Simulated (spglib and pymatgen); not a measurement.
TlAgAs2PbS5 structure problem

```
TlAgAs2PbS5
1.0
    8.09988     0.00000     0.00000
    3.40429     7.48222     0.00000
    2.31527     3.26843     8.37289
Tl Ag As Pb S
2 2 4 2 10
Direct
  0.69590   0.85380   0.86420
  0.30410   0.14620   0.13580
  0.89020   0.24400   0.91270
  0.10980   0.75600   0.08730
  0.88930   0.95460   0.37290
  0.11070   0.04540   0.62710
  0.55070   0.38340   0.19150
  0.44930   0.61660   0.80850
  0.75140   0.54050   0.40730
  0.24860   0.45950   0.59270
  0.81660   0.43470   0.09170
  0.18340   0.56530   0.90830
  0.86910   0.69160   0.58950
  0.13090   0.30840   0.41050
  0.78780   0.91970   0.18320
  0.21220   0.08030   0.81680
  0.63190   0.17790   0.45100
  0.36810   0.82210   0.54900
  0.37810   0.65110   0.24740
  0.62190   0.34890   0.75260
```

Task: Compute the reciprocal basis b1, b2, b3 (a_i·b_j = 2π δ_ij).

Result: rows in 1/Å:
```
 0.7757  -0.3529  -0.0767
 0.0000   0.8397  -0.3278
 0.0000   0.0000   0.7504
```

Zone volume 0.4888 Å⁻³.

Task: Reduce the Γ-centred 5×5×4 Monkhorst–Pack mesh by symmetry and time reversal: how many points are left?

Result: 51 of 100.

The structure is the DFT-relaxed one (GGA, GGA+U or r2SCAN) of Materials Project entry mp-677611. (spglib and pymatgen; tolerance 0.01 Å.)
